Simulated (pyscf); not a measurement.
Thermochemistry of product channels of `[CH3][NH][CH3]` + `[H]` [doublet] on the doublet surface, in kcal/mol, from ωB97M-D3(BJ)/def2-TZVP energies (ideal gas, 1 atm, RRHO with modes under 100 cm⁻¹ raised to 100, one conformer, R ln 2 for chiral ones without a mode under 150 cm⁻¹). PySCF, gas phase, ωB97X-D3(BJ)/def2-SVP geometries.

| products | ΔE | ΔH(298 K) | ΔG(298 K) | ΔG(600 K) |
|---|---|---|---|---|
| `[CH3][N][CH3]` [doublet] + `[H][H]` | ? | -10.5 | -12.3 | -14.3 |
| `[CH4]` + `[CH3][NH]` [doublet] | -24.7 | -23.7 | -26.9 | -30.0 |

Q: Fill in the missing entries.

A: 
- `[CH3][N][CH3]` [doublet] + `[H][H]`, ΔE: -8.0

These are energies of the channels, which say nothing of barriers. H₃C–NH–CH₃ lies 7.8 kcal/mol over its isomer H₃C–CH₂–NH₂ (electronic energy, ωB97M-D3(BJ)/def2-TZVP). H₃C–N•–CH₃ lies 10.2 kcal/mol over its isomer H₃C–CH•–NH₂ (electronic energy, ωB97M-D3(BJ)/def2-TZVP).
